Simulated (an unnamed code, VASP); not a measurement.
# Cross-check of HfCl2 (2H-HfCl2 bilayer, 2H (AA')) between VASP and the unnamed code, part 2 of 2

Aim: how closely do two programs agree when they are given the same cell, functional and k mesh? Of the first pair: The structure shown is the start of the unnamed-code relaxation below; VASP solves that cell, so the two are compared at the walk's first step.

VASP 6.6.1 and the unnamed code.

So far: The starting structure; the unnamed code: relaxation, PBE with D3(BJ); VASP: single point, PBE with D3(BJ), start cell, pair 1.

### Step 4. Side by side

Known differences besides the potentials themselves: the unnamed code cuts the interaction across the vacuum, VASP repeats the sheet with a dipole correction (LDIPOL); the data sets hold 80 valence electrons in the unnamed code (on its default PAW (the set named soft_2) files) and 48 in VASP; the cutoff is 420 eV in the unnamed code and 400 eV in VASP. Total energies have different zeros and are not compared.

Forces (eV/Å; atoms numbered as in POSCAR):

```
atom       unnamed x, y, z          VASP x, y, z
 Cl1   0.000, 0.000, 0.786   0.000, 0.000, 0.845
 Cl2  0.000, 0.000, -0.805  0.000, 0.000, -0.864
 Cl3   0.000, 0.000, 0.805   0.000, 0.000, 0.864
 Cl4  0.000, 0.000, -0.786  0.000, 0.000, -0.845
 Hf5   0.000, 0.000, 0.039   0.000, 0.000, 0.039
 Hf6  0.000, 0.000, -0.039  0.000, 0.000, -0.039
```

The forces differ by 28 meV/Å r.m.s., which is 6.9 % of the r.m.s. force of 0.403 eV/Å (both taken over all components). Where the cell holds vacuum, a pressure given here is an average over it and none of the material.

### Step 5. The unnamed code: relaxation, PBE with D3(BJ)

This run makes the geometry at which the two programs are then compared.

The structure compared here is the end of the unnamed-code relaxation.

This is the run of step 2 again, met here at its other cell.

### Step 6. VASP: single point, PBE with D3(BJ), relaxed cell, pair 2

The same cell, functional, mesh and smearing now go to VASP, with its own data sets.

File INCAR:

```
SYSTEM = HfCl2
PREC = Accurate
ENCUT = 400
EDIFF = 1E-06
NELM = 120
ISMEAR = -1
SIGMA = 0.05
LREAL = .FALSE.
ALGO = Normal
GGA = PE
IVDW = 12
NBANDS = 30
LASPH = .TRUE.
LORBIT = 11
LWAVE = .FALSE.
LCHARG = .FALSE.
ISIF = 2
LDIPOL = .TRUE.
IDIPOL = 3
DIPOL = 0.5 0.5 0.319
LVHAR = .TRUE.
GGA_COMPAT = .FALSE.
EFERMI = MIDGAP
NELMDL = -8
KPAR = 2
```

File POSCAR:

```
HfCl2
1.0
    3.3167811355      0.0000000000      0.0000000000
   -1.6583905677      2.8724167221      0.0000000000
    0.0000000000      0.0000000000     44.0338138353
Cl Hf
4 2
Direct
    0.3333333333      0.6666666667      0.2058939955
    0.3333333333      0.6666666667      0.2846294777
    0.0000000000      0.0000000000      0.3539004263
    0.0000000000      0.0000000000      0.4326359084
    0.0000000000      0.0000000000      0.2453122230
    0.3333333333      0.6666666667      0.3932176810
```

File KPOINTS:

```
Automatic mesh
0
Gamma
9 9 1
0 0 0
```

Potentials, in the order of the species: Cl and Hf_pv (PBE family, release 64).

Started as:

```sh
mpirun -np 2 vasp_std
```

Numbers of over 12 decimals in the logs are rounded to 6 here.

Output:

```text
[... set-up lines as in an earlier step ...]
 entering main loop
       N       E                     dE             d eps       ncg     rms          rms(c)
DAV:   1     0.353237217264E+03    0.35324E+03   -0.18861E+04   896   0.101E+03
DAV:   2     0.114965488354E+02   -0.34174E+03   -0.33412E+03  1040   0.238E+02
DAV:   3    -0.359891519429E+02   -0.47486E+02   -0.47126E+02   858   0.893E+01
DAV:   4    -0.374316806941E+02   -0.14425E+01   -0.14348E+01   944   0.178E+01
[...]
DAV:  27    -0.363020373238E+02   -0.21929E-05   -0.10683E-07   550   0.853E-04    0.939E-04
DAV:  28    -0.363020388515E+02   -0.15276E-05   -0.56006E-08   542   0.722E-04    0.159E-04
DAV:  29    -0.363020391387E+02   -0.28724E-06   -0.19501E-08   522   0.366E-04
   1 F= -.37859325E+02 E0= -.37859316E+02  d E =-.187551E-04
```

OUTCAR, selected parts (step 6):

```text
 Edisp (eV)   -1.55729

  Total      -0.53796    -0.53796    -0.54883    -0.00000     0.00000    -0.00000
  in kB      -2.05452    -2.05452    -2.09601    -0.00000     0.00000    -0.00000
  external pressure =       -2.07 kB  Pullay stress =        0.00 kB

 POSITION                                       TOTAL-FORCE (eV/Angst)
 -----------------------------------------------------------------------------------
     -0.00000      1.91494      9.06630         0.000000     -0.000000      0.068839
     -0.00000      1.91494     12.53332         0.000000      0.000000     -0.076453
      0.00000      0.00000     15.58359        -0.000000     -0.000000      0.076453
      0.00000      0.00000     19.05061        -0.000000      0.000000     -0.068839
      0.00000      0.00000     10.80203        -0.000000      0.000000      0.000948
     -0.00000      1.91494     17.31487         0.000000     -0.000000     -0.000948
 -----------------------------------------------------------------------------------
    total drift:                                0.000000     -0.000000     -0.000258

  FREE ENERGIE OF THE ION-ELECTRON SYSTEM (eV)
  ---------------------------------------------------
  free  energy   TOTEN  =       -37.8593251373 eV

  energy  without entropy=      -37.8593063822  energy(sigma->0) =      -37.85931576

[... 1 part as in an earlier step ...]

[... 2 further parts left out ...]
[key lines of the parts left out:]
E-fermi :  -0.4587
```

### Step 7. Comparison

What differs besides the data sets and the points named for the pairs above, as far as they apply: the data sets hold 80 valence electrons in the unnamed code (on its default PAW (the set named soft_2) files) and 48 in VASP. Total energies have different zeros and are not compared.

The two programs side by side:

```
              quantity  unnamed  VASP  difference
gap on the k mesh (eV)   0.859  0.860      -0.001
```

Forces (eV/Å; atoms numbered as in POSCAR):

```
atom       unnamed x, y, z          VASP x, y, z
 Cl1   0.000, 0.000, 0.001   0.000, 0.000, 0.069
 Cl2  0.000, 0.000, -0.008  0.000, 0.000, -0.076
 Cl3   0.000, 0.000, 0.008   0.000, 0.000, 0.076
 Cl4  0.000, 0.000, -0.001  0.000, 0.000, -0.069
 Hf5   0.000, 0.000, 0.001   0.000, 0.000, 0.001
 Hf6  0.000, 0.000, -0.001  0.000, 0.000, -0.001
```

The forces differ by 32 meV/Å r.m.s., where the r.m.s. force is 0.003 eV/Å in the unnamed code and 0.034 eV/Å in VASP: the atoms lie near their places of rest in the unnamed code, so a percentage would say little (all taken over all components). A gap on the mesh is an upper bound, since the band edges may lie between its points; neither run holds spin-orbit coupling, which can move the band edges of a compound of Hf. Where the cell holds vacuum, a pressure given here is an average over it and none of the material.

### Step 8. Results

```json
{
  "r.m.s. force difference (single point, PBE with D3(BJ), start cell, pair 1)": "6.9 % of the r.m.s. force",
  "r.m.s. force difference (single point, PBE with D3(BJ), relaxed cell, pair 2)": "32 meV/Å"
}
```

The r.m.s. force difference is 32 meV/Å (single point, PBE with D3(BJ), relaxed cell, pair 2), beyond the 12 meV/Å picked in this series as the mark of a large difference. The data sets hold unlike numbers of valence electrons (80 in the unnamed code and 48 in VASP), so part of the differences may come from the potentials. What causes the difference of the single point, PBE with D3(BJ), start cell, pair 1 pair stays open here. What causes the difference of the single point, PBE with D3(BJ), relaxed cell, pair 2 pair stays open here. How closely two codes agree says nothing of how well the functional describes the real material.

[Lines on the potential files, build, host, timing and source positions are cut from VASP's logs without a mark.]

[Logs are printed without paths, hosts, clocks, repeated set-up lines and the standing remarks that a program may print on its own settings, such as how far it seeks lower states.]

[Hosts, paths, dates, database ids (printed as entryN), source tags and the programs' standing remarks are cut or masked in the printed files.]

[VASP runs that did not converge can be left out without a line of their own.]
